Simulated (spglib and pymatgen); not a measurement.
Simulated powder pattern, Cu Kα1, λ = 1.54056 Å (kinematic, ideal powder, no thermal factors, no anomalous dispersion; the 14 strongest lines at most, above 1 %, up to 2θ = 90°):

```
2θ (°)  I/Imax (%)
------  ----------
29.38          8.1
37.14           13
37.60          9.1
38.07          100
40.75           10
43.29          8.9
43.69          9.4
46.10           11
48.45           24
50.29          9.2
52.10           22
57.99          9.1
73.89           15
83.46          9.2
```

Problem. To which candidate does the pattern belong?
A. Y2AlNi2, Immm (No. 71), a = 4.1694 Å, b = 5.3788 Å, c = 8.3165 Å, α = β = γ = 90.00°
B. Y6Ni20P13, P-6 (No. 174), a = b = 12.6476 Å, c = 3.7547 Å, α = β = 90.00°, γ = 120.00°
C. YCoNi, Imma (No. 74), a = 5.0284 Å, b = 5.0583 Å, c = 7.1877 Å, α = β = γ = 90.00°
D. Y2Ga3Ni, P3m1 (No. 156), a = b = 4.2773 Å, c = 7.5446 Å, α = β = 90.00°, γ = 120.00°

Solution. B, Y6Ni20P13, P-6 (No. 174), a = b = 12.6476 Å, c = 3.7547 Å, α = β = 90.00°, γ = 120.00°

Other candidates: YCoNi, DFT-relaxed, Materials Project mp-1215957; Y2AlNi2, DFT-relaxed, Materials Project mp-604516; Y2Ga3Ni, DFT-relaxed, Materials Project mp-1216091.

Coordinates from mp-541124 of the Materials Project (computed, not measured). By spglib and pymatgen, symprec 0.01 Å.
